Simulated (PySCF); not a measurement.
Gas-phase reaction: TaCl4NH2 + HCl → TaCl5 + 2 H + NH

Method: PySCF energies plus ideal-gas RRHO corrections (1 bar). † marks an energy on the PBE0/def2-TZVP geometry and frequencies. CCSD(T) freezes the core. Open shells (unrestricted): H (multiplicity 2), NH (multiplicity 3); the rest are closed-shell singlets. B3LYP is the form with VWN-RPA correlation. Ta: scalar-relativistic def2 core potential, no spin-orbit coupling. TaCl4NH2: computed as isolated molecules; such fragments, hydroxides, amides, oligomers or adducts are transient or little studied in the gas. CCSD(T) isn't extrapolated to the basis-set limit. The harmonic model lacks anharmonicity and excited electronic states, which grow with temperature; levels with a mode under 35 cm⁻¹ are left out. Soft modes under 120 cm⁻¹ make the harmonic entropy rough for TaCl4NH2, TaCl5.

ΔH° and ΔS° at 298 K: B3LYP/def2-TZVP† 807 kJ, 219 J/K; BLYP/def2-TZVP† 800 kJ, 219 J/K; CCSD(T)/def2-SVP† 773 kJ, 219 J/K; HF/def2-TZVP† 555 kJ, 219 J/K; PBE/def2-TZVP† 804 kJ, 219 J/K.

Question: With the heat capacities included, give log10 K (1 bar) at 1200, 1400, 1600, 1800, 2000 K from B3LYP/def2-TZVP†, BLYP/def2-TZVP†, CCSD(T)/def2-SVP†, HF/def2-TZVP†, PBE/def2-TZVP†.

Answer: 
```
T (K)  B3LYP/def2-TZVP†  BLYP/def2-TZVP†  CCSD(T)/def2-SVP†  HF/def2-TZVP†  PBE/def2-TZVP†
-----  ----------------  ---------------  -----------------  -------------  --------------
1200              -23.0            -22.7              -21.5          -12.0           -22.9
1400              -17.9            -17.6              -16.6           -8.5           -17.8
1600              -14.1            -13.8              -12.9           -5.8           -14.0
1800              -11.1            -10.9              -10.1           -3.8           -11.0
2000               -8.7             -8.5               -7.8           -2.1            -8.6
```
